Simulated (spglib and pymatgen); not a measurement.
**DyNiSb2 in P4/nmm**

```cif
data_Dy2Ni2Sb4
_chemical_formula_sum 'Dy2 Ni2 Sb4'
_space_group_name_H-M_alt 'P4/nmm :1'
_space_group_IT_number 129
_space_group_name_Hall 'P 4ab 2ab -1ab'
_cell_length_a 4.37695
_cell_length_b 4.37695
_cell_length_c 9.25741
_cell_angle_alpha 90.000
_cell_angle_beta 90.000
_cell_angle_gamma 90.000
loop_
_space_group_symop_operation_xyz
  'x, y, z'
  '-y+1/2, x+1/2, z'
  '-x, -y, z'
  'y+1/2, -x+1/2, z'
  'x+1/2, -y+1/2, -z'
  '-y, -x, -z'
  '-x+1/2, y+1/2, -z'
  'y, x, -z'
  '-x+1/2, -y+1/2, -z'
  'y, -x, -z'
  'x+1/2, y+1/2, -z'
  '-y, x, -z'
  '-x, y, z'
  'y+1/2, x+1/2, z'
  'x, -y, z'
  '-y+1/2, -x+1/2, z'
loop_
_atom_site_label
_atom_site_type_symbol
_atom_site_symmetry_multiplicity
_atom_site_Wyckoff_symbol
_atom_site_fract_x
_atom_site_fract_y
_atom_site_fract_z
_atom_site_occupancy
Dy1 Dy 2 c 0.50000 0.00000 0.25992 1
Ni1 Ni 2 b 0.50000 0.50000 0.50000 1
Sb1 Sb 2 a 0.00000 0.00000 0.00000 1
Sb2 Sb 2 c 0.00000 0.50000 0.35717 1
```

Q: Decompose the zone-centre vibrations into irreducible representations and say which are IR or Raman active.

A: Point group 4/mmm, 8 atoms in the primitive cell, 24 modes. Γ = 2A1g + 2B1g + 4Eg + 4A2u + 4Eu. Acoustic: A2u + Eu. IR active: 3A2u + 3Eu. Raman active: 2A1g + 2B1g + 4Eg. Silent: none. (Labels as in phonopy's character tables, standard setting.)

Q: Can this crystal be polar, piezoelectric or chiral, and how many independent tensor components has it?

A: 
- Point group = 4/mmm
- Centre of inversion = yes
- Chiral (Sohncke) group = no
- Spontaneous polarisation = forbidden
- Dielectric tensor = 2 independent; non-zero ε11, ε22, ε33
- Piezoelectric tensor = all zero
- Elastic tensor = 6 independent; non-zero C11, C12, C13, C22, C23, C33, C44, C55, C66

(Cartesian frame: a along x, b in the xy plane; Voigt indices.)

The structure is the DFT-relaxed one (GGA, GGA+U or r2SCAN) of Materials Project entry mp-1079636. Analysis: spglib and pymatgen, 0.01 Å.
